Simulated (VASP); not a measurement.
## ZnP: structure and properties in VASP

Aim: relax ZnP, then compute properties on the relaxed cell. The steps: full relaxation (PBEsol + D3(BJ)), second relaxation, single point with fields (PBEsol + D3(BJ)), band structure (PBEsol + D3(BJ)), density of states (PBEsol + D3(BJ)), band structure (TB-mBJ) and zone-centre phonons (PBEsol + D3(BJ)). The cell is invented: other elements were put on sites of a known structure type. It may not be a known or stable phase. Left out of this account: 1 further run (elastic: elastic constants of a metal on too coarse a mesh).

Main program and level: VASP 6.6.1; PBEsol with D3(BJ); plane waves and PAW (Zn, P), in the first sound run; inputs show where later runs differ.

### 1. The structure

Before any relaxation, the start is as follows. Symmetry: Pm-3m, No. 221, cubic system. The conventional cell has a = 3.419 Å, b = 3.419 Å, c = 3.419 Å, α = 90.00°, β = 90.00°, γ = 90.00°. Nearest to Zn lie 8 P at 2.96 Å. P has 8 Zn at 2.96 Å nearest. Farther neighbours are not listed.

Coordinates:

```
Zn P
1.0
     3.41939    0.00000    0.00000
     0.00000    3.41939    0.00000
     0.00000    0.00000    3.41939
Zn P
1 1
Direct
  0.00000 0.00000 0.00000
  0.50000 0.50000 0.50000
```

### 2. Full relaxation (PBEsol + D3(BJ))

The start need not lie at this functional's minimum. ISIF = 3 frees volume, shape and positions, and EDIFFG sets the threshold on forces and stress at which the search stops. PBEsol restores the gradient expansion of exchange and is tuned for the cells of solids. A dispersion term adds the long-range attraction that semilocal functionals lack. D3 with Becke-Johnson damping keeps a finite attraction at short range.

Contents of INCAR:

```
SYSTEM = ZnP
PREC = Accurate
ENCUT = 400
EDIFF = 1E-06
NELM = 100
ISMEAR = 0
SIGMA = 0.05
LREAL = .FALSE.
ALGO = Normal
GGA = PS
IVDW = 12
LORBIT = 11
LWAVE = .FALSE.
LCHARG = .FALSE.
IBRION = 2
NSW = 60
ISIF = 3
EDIFFG = -0.01
```

Contents of POSCAR:

```
ZnP
1.0
    3.4193851600      0.0000000000      0.0000000000
    0.0000000000      3.4193851600      0.0000000000
    0.0000000000      0.0000000000      3.4193851600
Zn P
1 1
Direct
    0.0000000000      0.0000000000      0.0000000000
    0.5000000000      0.5000000000      0.5000000000
```

Contents of KPOINTS:

```
Automatic mesh
0
Gamma
7 7 7
0 0 0
```

The projector-augmented-wave data sets are Zn and P (PBE family, release 64).

Command:

```
> mpirun -np 1 vasp_std
```

What it wrote:

```text
[banner, memory and clock lines left out]
running    1 mpi-ranks, on    1 nodes
 distrk:  each k-point on    1 cores,    1 groups
 distr:  one band on    1 cores,    1 groups

 POSCAR found type information on POSCAR ZnP
 POSCAR found :  2 types and       2 ions
|                                                                             |
|               ----> ADVICE to this user running VASP <----                  |
|                                                                             |
|     You enforced a specific xc type in the INCAR file but a different       |
|     [... a line on the potential file left out ...]
|     I HOPE YOU KNOW WHAT YOU ARE DOING!                                     |
|                                                                             |

 LDA part: xc-table for (Slater+PW92), standard interpolation
 POSCAR, INCAR and KPOINTS ok, starting setup
 FFT: planning ... GRIDC
 FFT: planning ... GRID_SOFT
 FFT: planning ... GRID
 WAVECAR not read
 entering main loop
       N       E                     dE             d eps       ncg     rms          rms(c)
DAV:   1     0.587036087416E+02    0.58704E+02   -0.70012E+03   480   0.132E+03
DAV:   2    -0.299397849506E+01   -0.61698E+02   -0.58438E+02   512   0.236E+02
DAV:   3    -0.614797164347E+01   -0.31540E+01   -0.31111E+01   588   0.530E+01
DAV:   4    -0.620051010026E+01   -0.52538E-01   -0.52313E-01   528   0.610E+00
DAV:   5    -0.620151248641E+01   -0.10024E-02   -0.10022E-02   592   0.740E-01    0.289E+00
DAV:   6    -0.602076872580E+01    0.18074E+00   -0.68897E-01   584   0.243E+01    0.246E+00
DAV:   7    -0.600779553117E+01    0.12973E-01   -0.84842E-02   552   0.465E+00    0.108E+00
DAV:   8    -0.600207601414E+01    0.57195E-02   -0.67223E-03   552   0.102E+00    0.151E-01
DAV:   9    -0.600184663588E+01    0.22938E-03   -0.72596E-04   708   0.395E-01    0.657E-02
DAV:  10    -0.600185961063E+01   -0.12975E-04   -0.81520E-05   544   0.881E-02    0.987E-03
DAV:  11    -0.600185779128E+01    0.18194E-05   -0.68118E-06   548   0.325E-02    0.471E-03
DAV:  12    -0.600185795988E+01   -0.16860E-06   -0.79114E-07   328   0.141E-02
   1 F= -.65518254E+01 E0= -.65513553E+01  d E =-.655183E+01
 curvature:   0.00 expect dE= 0.000E+00 dE for cont linesearch  0.000E+00
 trial: gam= 0.00000 g(F)=  0.000E+00 g(S)=  0.137E+01 ort = 0.000E+00 (trialstep = 0.100E+01)
 search vector abs. value=  0.137E+01
 bond charge predicted
       N       E                     dE             d eps       ncg     rms          rms(c)
DAV:   1    -0.427470766403E+02   -0.36745E+02   -0.25465E+02   588   0.261E+02    0.643E+01
DAV:   2    -0.448567911674E+02   -0.21097E+01   -0.54491E+02   480   0.703E+02    0.503E+01
DAV:   3    -0.134726002515E+02    0.31384E+02   -0.75827E+01   504   0.107E+02    0.122E+01
DAV:   4    -0.719974432842E+01    0.62729E+01   -0.15968E+01   548   0.652E+01    0.974E+00
DAV:   5    -0.663646441016E+01    0.56328E+00   -0.21988E+00   580   0.353E+01    0.592E+00
DAV:   6    -0.659912181356E+01    0.37343E-01   -0.11381E+00   568   0.267E+01    0.913E-01
DAV:   7    -0.660451124253E+01   -0.53894E-02   -0.20218E-01   560   0.666E+00    0.461E-01
DAV:   8    -0.660306493668E+01    0.14463E-02   -0.51390E-03   612   0.193E+00    0.360E-01
DAV:   9    -0.660254091953E+01    0.52402E-03   -0.22524E-03   664   0.928E-01    0.170E-01
DAV:  10    -0.660252023644E+01    0.20683E-04   -0.28602E-04   512   0.149E-01    0.962E-02
DAV:  11    -0.660250059864E+01    0.19638E-04   -0.57048E-05   656   0.137E-01    0.295E-02
DAV:  12    -0.660250078372E+01   -0.18508E-06   -0.78220E-06   512   0.217E-02
   2 F= -.73806475E+01 E0= -.73802230E+01  d E =-.828822E+00
 trial-energy change:   -0.828822  1 .order   -0.670068   -1.367670    0.027535
 step:   0.9882(harm=  0.9803)  dis= 0.00000  next Energy=    -7.380809 (dE=-0.829E+00)
 bond charge predicted
       N       E                     dE             d eps       ncg     rms          rms(c)
DAV:   1    -0.660903479686E+01   -0.65342E-02   -0.37631E-02   584   0.507E+00    0.397E-01
DAV:   2    -0.660637489466E+01    0.26599E-02   -0.10280E-02   556   0.348E+00    0.152E-01
DAV:   3    -0.660607122751E+01    0.30367E-03   -0.28669E-04   568   0.353E-01    0.768E-02
DAV:   4    -0.660596437403E+01    0.10685E-03   -0.10318E-04   544   0.143E-01    0.138E-02
DAV:   5    -0.660596051048E+01    0.38635E-05   -0.10932E-05   668   0.489E-02    0.655E-03
DAV:   6    -0.660595976083E+01    0.74965E-06   -0.13946E-06   316   0.159E-02
   3 F= -.73807949E+01 E0= -.73803704E+01  d E =-.828969E+00
 curvature:  -0.41 expect dE=-0.444E-06 dE for cont linesearch -0.444E-06
 trial: gam=-0.00089 g(F)=  0.808E-65 g(S)=  0.108E-05 ort = 0.122E-02 (trialstep = 0.998E+00)
 search vector abs. value=  0.101E-09
 reached required accuracy - stopping structural energy minimisation
```

Run time: 9.4 s. Hardware: 1 MPI rank of Intel Xeon Platinum 8488C (Sapphire Rapids), shared host; peak memory 0.14 GiB.

Lines that name or quote the potential files are left out of all logs, and their timing lines are given in words.

OUTCAR, selected parts (step 2):

```text
ion  position               nearest neighbor table
   1  0.000  0.000  0.000-   2 2.96   2 2.96   2 2.96   2 2.96   2 2.96   2 2.96   2 2.96   2 2.96

  LATTYP: Found a simple cubic cell.
 ALAT       =     3.4193851600

 Subroutine GETGRP returns: Found 48 space group operations
 (whereof 48 operations were pure point group operations)

The static configuration has the point symmetry O_h .

 Found     20 irreducible k-points:

   k-points           NKPTS =     20   k-points in BZ     NKDIM =     20   number of bands    NBANDS=     12

   dimension x,y,z NGX =    24 NGY =   24 NGZ =   24
   dimension x,y,z NGXF=    48 NGYF=   48 NGZF=   48

   ENCUT  =  400.0 eV  29.40 Ry    5.42 a.u.   5.58  5.58  5.58*2*pi/ulx,y,z

   NELECT =      17.0000    total number of electrons

 k-points in reciprocal lattice and weights: Automatic mesh
   0.00000000  0.00000000  0.00000000       0.003
   0.14285714  0.00000000  0.00000000       0.017
   0.28571429  0.00000000  0.00000000       0.017
   0.42857143  0.00000000  0.00000000       0.017
   0.14285714  0.14285714  0.00000000       0.035
   0.28571429  0.14285714  0.00000000       0.070
   0.42857143  0.14285714  0.00000000       0.070
   0.28571429  0.28571429  0.00000000       0.035
   0.42857143  0.28571429  0.00000000       0.070
[...]
0.42857143  0.42857143  0.28571429       0.070
   0.42857143  0.42857143  0.42857143       0.023

 Edisp (eV)   -0.77815

 average (electrostatic) potential at core
       1 -33.0599       2 -82.5601

 E-fermi :   6.5377

 k-point     1 :       0.0000    0.0000    0.0000
  band No.  band energies     occupation
    ...
      5      -0.7212      2.00000
      6      -0.7212      2.00000
      7       6.2035      2.00000
      8       6.2035      2.00000
      9       6.2035      2.00000
     10       8.5116      0.00000
     11      11.6272      0.00000
     12      11.6272      0.00000

 k-point     2 :       0.1429    0.0000    0.0000
  band No.  band energies     occupation
    ...
      5      -0.7785      2.00000
      6      -0.7157      2.00000
      7       3.9522      2.00000
      8       6.5184      1.41667
      9       6.5184      1.41667
     10       9.4791      0.00000
     11      11.8128      0.00000
     12      13.5731      0.00000

 k-point     3 :       0.2857    0.0000    0.0000
  band No.  band energies     occupation
    ...
      3      -1.1877      2.00000
      4      -0.8998      2.00000
      5      -0.8998      2.00000
      6      -0.7034      2.00000
      7       1.2522      2.00000
      8       7.3622      0.00000
      9       7.3622      0.00000
     10      10.4126      0.00000
     11      12.3248      0.00000
     12      15.5532      0.00000

 Edisp (eV)   -0.77484

  Total      -0.00387    -0.00387    -0.00387    -0.00000    -0.00000     0.00000
  in kB      -0.21521    -0.21521    -0.21521    -0.00000    -0.00000     0.00000
  external pressure =       -0.22 kB  Pullay stress =        0.00 kB

  energy-cutoff  :      400.00
  volume of cell :       28.79
      direct lattice vectors                 reciprocal lattice vectors
     3.065036957 -0.000000000 -0.000000000     0.326260340  0.000000000 -0.000000000
    -0.000000000  3.065036957 -0.000000000     0.000000000  0.326260340 -0.000000000
     0.000000000  0.000000000  3.065036957     0.000000000  0.000000000  0.326260340

 POSITION                                       TOTAL-FORCE (eV/Angst)
 -----------------------------------------------------------------------------------
      0.00000      0.00000      0.00000         0.000000      0.000000      0.000000
      1.53252      1.53252      1.53252        -0.000000      0.000000      0.000000
 -----------------------------------------------------------------------------------
    total drift:                                0.000000      0.000000      0.000000

  FREE ENERGIE OF THE ION-ELECTRON SYSTEM (eV)
  ---------------------------------------------------
  free  energy   TOTEN  =        -7.3807949151 eV

  energy  without entropy=       -7.3799458370  energy(sigma->0) =       -7.38037038

 reached required accuracy - stopping structural energy minimisation

 total charge
# of ion       s       p       d       tot
------------------------------------------
    1        0.579   0.424   9.775  10.778
    2        1.142   1.250   0.000   2.392
--------------------------------------------------
tot          1.721   1.675   9.775  13.170

[... 3 further parts left out ...]
```

This run has no spin polarisation. Its electron count is odd, so without a moment it is a metal by construction. The k-mesh is coarse for a metal. The PAW data sets were made with PBE, which is usual practice but a small mismatch for other functionals. After so large a change of volume the plane waves of the start cell no longer fit, so the final stress carries a basis-set error. The run keeps the 48 symmetry operations of its start, so it cannot find a distortion of lower symmetry.

The steps of the relaxation:

```
step  energy less that of the first step (eV)  largest force (eV/Å)  pressure (GPa)  volume (Å³)
   1                                   0.0000                0.0000          -17.42        39.98
   2                                  -0.8288                0.0000            0.49        28.68
   3                                  -0.8290                0.0000           -0.02        28.79
```

```
conventional cell, symmetrised  before  after   change
                         a (Å)   3.419  3.065  -10.4 %
                         b (Å)   3.419  3.065  -10.4 %
                         c (Å)   3.419  3.065  -10.4 %
              volume (Å³/atom)   19.99  14.40  -28.0 %
```

Final coordinates:

```
Zn P
1.0
     3.06504    0.00000    0.00000
     0.00000    3.06504    0.00000
     0.00000    0.00000    3.06504
Zn P
1 1
Direct
  0.00000 0.00000 0.00000
  0.50000 0.50000 0.50000
```

This step gave:

```
electrons                       : 17
bands                           : 12
irreducible k-points            : 20
symmetry operations             : 48
free energy (TOTEN)             : -7.381 eV
energy at zero smearing         : -7.380 eV
Fermi energy                    : 6.538 eV
pressure                        : -0.02152 GPa
metallic                        : yes
SCF cycles over all ionic steps : 30
```

It ends with forces that vanish by symmetry and a pressure of -0.02 GPa.

### 3. Second relaxation

A relaxation keeps the plane waves of the cell it began with, so it is repeated from the new cell, on a basis made for it.

INCAR is that of step 2.

Contents of POSCAR:

```
ZnP
1.0
    3.0650369566      0.0000000000      0.0000000000
    0.0000000000      3.0650369566      0.0000000000
    0.0000000000      0.0000000000      3.0650369566
Zn P
1 1
Direct
    0.0000000000      0.0000000000      0.0000000000
    0.5000000000      0.5000000000      0.5000000000
```

KPOINTS is that of step 2.

Command:

```
> mpirun -np 1 vasp_std
```

What it wrote:

```text
[banner, memory and clock lines left out]
running    1 mpi-ranks, on    1 nodes
 distrk:  each k-point on    1 cores,    1 groups
 distr:  one band on    1 cores,    1 groups

 POSCAR found type information on POSCAR ZnP
 POSCAR found :  2 types and       2 ions
 [... a notice as in an earlier step ...]

 LDA part: xc-table for (Slater+PW92), standard interpolation
 POSCAR, INCAR and KPOINTS ok, starting setup
 FFT: planning ... GRIDC
 FFT: planning ... GRID_SOFT
 FFT: planning ... GRID
 WAVECAR not read
 entering main loop
       N       E                     dE             d eps       ncg     rms          rms(c)
DAV:   1     0.563108657048E+02    0.56311E+02   -0.73792E+03   480   0.149E+03
DAV:   2    -0.428450160212E+01   -0.60595E+02   -0.58175E+02   492   0.238E+02
DAV:   3    -0.685530886867E+01   -0.25708E+01   -0.25369E+01   564   0.516E+01
DAV:   4    -0.688018640273E+01   -0.24878E-01   -0.24855E-01   548   0.491E+00
DAV:   5    -0.688045137014E+01   -0.26497E-03   -0.26495E-03   580   0.548E-01    0.585E+00
DAV:   6    -0.661883740392E+01    0.26161E+00   -0.11511E+00   568   0.397E+01    0.453E+00
DAV:   7    -0.660208548329E+01    0.16752E-01   -0.17670E-01   564   0.832E+00    0.222E+00
DAV:   8    -0.659624144196E+01    0.58440E-02   -0.95918E-03   556   0.127E+00    0.300E-01
DAV:   9    -0.659591116164E+01    0.33028E-03   -0.10680E-03   700   0.886E-01    0.556E-02
DAV:  10    -0.659589533138E+01    0.15830E-04   -0.26463E-04   524   0.163E-01    0.144E-02
DAV:  11    -0.659589443676E+01    0.89462E-06   -0.23649E-05   600   0.112E-01    0.775E-03
DAV:  12    -0.659589416649E+01    0.27026E-06   -0.17356E-06   340   0.386E-02
   1 F= -.73707293E+01 E0= -.73703048E+01  d E =-.737073E+01
 curvature:   0.00 expect dE= 0.000E+00 dE for cont linesearch  0.000E+00
 trial: gam= 0.00000 g(F)=  0.000E+00 g(S)=  0.498E-03 ort = 0.000E+00 (trialstep = 0.100E+01)
 search vector abs. value=  0.498E-03
 bond charge predicted
       N       E                     dE             d eps       ncg     rms          rms(c)
DAV:   1    -0.659766517876E+01   -0.17707E-02   -0.78821E-02   588   0.729E+00    0.584E-01
DAV:   2    -0.659197585504E+01    0.56893E-02   -0.22859E-02   560   0.529E+00    0.220E-01
DAV:   3    -0.659132606719E+01    0.64979E-03   -0.69280E-04   584   0.616E-01    0.112E-01
DAV:   4    -0.659110200239E+01    0.22406E-03   -0.24502E-04   532   0.214E-01    0.203E-02
DAV:   5    -0.659109461518E+01    0.73872E-05   -0.25320E-05   696   0.805E-02    0.997E-03
DAV:   6    -0.659109327580E+01    0.13394E-05   -0.40013E-06   460   0.248E-02    0.177E-03
DAV:   7    -0.659109317761E+01    0.98196E-07   -0.13319E-07   256   0.421E-03
   2 F= -.73707403E+01 E0= -.73703158E+01  d E =-.110188E-04
 trial-energy change:   -0.000011  1 .order   -0.000064   -0.000498    0.000370
 step:   0.4821(harm=  0.5741)  dis= 0.00000  next Energy=    -7.370843 (dE=-0.114E-03)
 bond charge predicted
       N       E                     dE             d eps       ncg     rms          rms(c)
DAV:   1    -0.659542635639E+01   -0.43331E-02   -0.21240E-02   580   0.381E+00    0.300E-01
DAV:   2    -0.659391233744E+01    0.15140E-02   -0.58678E-03   560   0.264E+00    0.114E-01
DAV:   3    -0.659373912323E+01    0.17321E-03   -0.16430E-04   568   0.271E-01    0.580E-02
DAV:   4    -0.659367846369E+01    0.60660E-04   -0.59788E-05   548   0.109E-01    0.104E-02
DAV:   5    -0.659367623314E+01    0.22306E-05   -0.66504E-06   664   0.378E-02    0.485E-03
DAV:   6    -0.659367582581E+01    0.40732E-06   -0.79392E-07   272   0.115E-02
   3 F= -.73708261E+01 E0= -.73704016E+01  d E =-.967976E-04
 curvature:  -0.27 expect dE=-0.780E-07 dE for cont linesearch -0.780E-07
 trial: gam=-0.02334 g(F)=  0.153E-65 g(S)=  0.285E-06 ort = 0.119E-04 (trialstep = 0.896E+00)
 search vector abs. value=  0.263E-09
 reached required accuracy - stopping structural energy minimisation
```

Elapsed: 7 s, on 1 MPI rank; peak memory 0.13 GiB.

OUTCAR, selected parts (step 3):

```text
  LATTYP: Found a simple cubic cell.
 ALAT       =     3.0650369566

The static configuration has the point symmetry O_h .

 Found     20 irreducible k-points:

   dimension x,y,z NGX =    20 NGY =   20 NGZ =   20
   dimension x,y,z NGXF=    40 NGYF=   40 NGZF=   40

   ENCUT  =  400.0 eV  29.40 Ry    5.42 a.u.   5.00  5.00  5.00*2*pi/ulx,y,z

   NELECT =      17.0000    total number of electrons

 Edisp (eV)   -0.77965

 E-fermi :   6.5701

 k-point     1 :       0.0000    0.0000    0.0000
  band No.  band energies     occupation
    ...
      5      -0.6921      2.00000
      6      -0.6921      2.00000
      7       6.2347      2.00000
      8       6.2347      2.00000
      9       6.2347      2.00000
     10       8.5685      0.00000
     11      11.6572      0.00000
     12      11.6572      0.00000

 k-point     2 :       0.1429    0.0000    0.0000
  band No.  band energies     occupation
    ...
      5      -0.7501      2.00000
      6      -0.6866      2.00000
      7       3.9811      2.00000
      8       6.5507      1.41667
      9       6.5507      1.41667
     10       9.5317      0.00000
     11      11.8427      0.00000
     12      13.6119      0.00000

 Edisp (eV)   -0.77715

  Total      -0.00198    -0.00198    -0.00198    -0.00000    -0.00000    -0.00000
  in kB      -0.11074    -0.11074    -0.11074    -0.00000    -0.00000    -0.00000
  external pressure =       -0.11 kB  Pullay stress =        0.00 kB

  energy-cutoff  :      400.00
  volume of cell :       28.71
      direct lattice vectors                 reciprocal lattice vectors
     3.062079411 -0.000000000  0.000000000     0.326575463  0.000000000  0.000000000
    -0.000000000  3.062079411 -0.000000000     0.000000000  0.326575463  0.000000000
    -0.000000000 -0.000000000  3.062079411    -0.000000000  0.000000000  0.326575463

 POSITION                                       TOTAL-FORCE (eV/Angst)
 -----------------------------------------------------------------------------------
      0.00000      0.00000      0.00000         0.000000     -0.000000      0.000000
      1.53104      1.53104      1.53104        -0.000000      0.000000     -0.000000
 -----------------------------------------------------------------------------------
    total drift:                                0.000000      0.000000      0.000000

  FREE ENERGIE OF THE ION-ELECTRON SYSTEM (eV)
  ---------------------------------------------------
  free  energy   TOTEN  =        -7.3708261184 eV

  energy  without entropy=       -7.3699770403  energy(sigma->0) =       -7.37040158

 total charge
# of ion       s       p       d       tot
------------------------------------------
    1        0.580   0.427   9.774  10.781
    2        1.143   1.251   0.000   2.393
--------------------------------------------------
tot          1.722   1.677   9.774  13.174

[... 4 parts as in an earlier step ...]

[... 6 further parts left out ...]
```

Little changed from the start: no atom moved by 0.005 Å and no cell edge by 0.1 %.

This step gave:

| Property | Result |
| --- | --- |
| free energy (TOTEN) | -7.371 eV |
| energy at zero smearing | -7.370 eV |
| Fermi energy | 6.570 eV |
| pressure | -0.01107 GPa |
| SCF cycles over all ionic steps | 25 |

It ends with forces that vanish by symmetry and a pressure of -0.01 GPa.

[end of part 1 of 3]

[Lines on the potential files, build, host, timing and source positions are cut from VASP's logs without a mark.]

[Logs are printed without paths, hosts, clocks, repeated set-up lines and the standing remarks that a program may print on its own settings, such as how far it seeks lower states.]

[Hosts, paths, dates, database ids (printed as entryN), source tags and the programs' standing remarks are cut or masked in the printed files.]

[A measured line is paired with the nearest computed mode of its activity, which favours agreement.]

[In band tables of VASP the shares of atoms and orbitals are scaled to a sum of 1 inside the atoms' spheres.]
